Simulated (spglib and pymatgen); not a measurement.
Simulated powder pattern, Fe Kα, λ = 1.93735 Å (kinematic, ideal powder, no thermal factors, no anomalous dispersion; the 14 strongest lines at most, above 1 %, up to 2θ = 90°):

| 2θ (°) | I/Imax (%) |
|---|---|
| 31.19 | 23 |
| 43.06 | 12 |
| 43.45 | 77 |
| 43.60 | 18 |
| 45.54 | 100 |
| 46.42 | 37 |
| 51.61 | 15 |
| 52.14 | 19 |
| 54.90 | 14 |
| 57.14 | 30 |
| 57.97 | 15 |
| 68.69 | 14 |
| 76.59 | 18 |
| 86.94 | 17 |

Q: Pick the candidate that matches the pattern.
A. TmMnGe, Pnma (No. 62), a = 6.9589 Å, b = 4.0510 Å, c = 7.8811 Å, α = β = γ = 90.00°
B. Tm5(GeSb)2, Cmce (No. 64), a = 14.8460 Å, b = 7.8054 Å, c = 7.8268 Å, α = β = γ = 90.00°
C. TmMnB4, Pbam (No. 55), a = 5.8971 Å, b = 11.4143 Å, c = 3.3460 Å, α = β = γ = 90.00°
D. Tm2Mn2O7, Fd-3m, origin choice 1 (No. 227), a = b = c = 9.8008 Å, α = β = γ = 90.00°

A: A, TmMnGe, Pnma (No. 62), a = 6.9589 Å, b = 4.0510 Å, c = 7.8811 Å, α = β = γ = 90.00°

Other candidates: TmMnB4, DFT-relaxed, Materials Project mp-1207706; Tm5(GeSb)2, DFT-relaxed, Materials Project mp-1207953; Tm2Mn2O7, DFT-relaxed, Materials Project mp-755041.

Structure: Materials Project mp-20114, relaxed with DFT. Analysis: spglib and pymatgen, 0.01 Å.
